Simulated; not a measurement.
Al, cell Al32, brought to this temperature after a much hotter stage [in the run: it was liquid; mean temperature 1130 K (target 1170 K); density 2.38 g/cm³, volume +14 % from the start crystal's; mean pressure 0.5 GPa against a target of 0; one k-point, which a denser mesh shifts by -0.1 GPa in pressure and 0.12 eV/Å in forces].  Bonds are counted up to Al-Al 3.78 Å.

### Question
What distribution of Al-Al-Al angles does PBEsol run with an electronic-structure code give?

### Answer
mean 96°, standard deviation 34°.
```
angle (°) | p (1/°)
      1.5 |  0.0000
      4.5 |  0.0000
      7.5 |  0.0000
     10.5 |  0.0000
     13.5 |  0.0000
     16.5 |  0.0000
     19.5 |  0.0000
     22.5 |  0.0000
     25.5 |  0.0000
     28.5 |  0.0000
     31.5 |  0.0000
     34.5 |  0.0000
     37.5 |  0.0001
     40.5 | ## 0.0009
     43.5 | ####### 0.0036
     46.5 | ############### 0.0075
     49.5 | ###################### 0.0113
     52.5 | ############################ 0.0142
     55.5 | ############################## 0.0152
     58.5 | ############################# 0.0146
     61.5 | ########################## 0.0130
     64.5 | ###################### 0.0112
     67.5 | ################### 0.0094
     70.5 | ################ 0.0079
     73.5 | ############## 0.0070
     76.5 | ############# 0.0065
     79.5 | ############# 0.0064
     82.5 | ############# 0.0066
     85.5 | ############## 0.0070
     88.5 | ############## 0.0073
     91.5 | ################ 0.0081
     94.5 | ################# 0.0088
     97.5 | ################## 0.0092
    100.5 | #################### 0.0100
    103.5 | #################### 0.0102
    106.5 | ##################### 0.0105
    109.5 | #################### 0.0102
    112.5 | #################### 0.0101
    115.5 | ################### 0.0095
    118.5 | ################## 0.0091
    121.5 | ################ 0.0083
    124.5 | ############### 0.0078
    127.5 | ############## 0.0071
    130.5 | ############# 0.0067
    133.5 | ############# 0.0064
    136.5 | ############ 0.0059
    139.5 | ########### 0.0055
    142.5 | ########### 0.0053
    145.5 | ########## 0.0050
    148.5 | ######### 0.0047
    151.5 | ######### 0.0043
    154.5 | ######## 0.0041
    157.5 | ####### 0.0037
    160.5 | ####### 0.0033
    163.5 | ###### 0.0029
    166.5 | ##### 0.0025
    169.5 | #### 0.0019
    172.5 | ### 0.0013
    175.5 | # 0.0007
    178.5 | # 0.0003
```
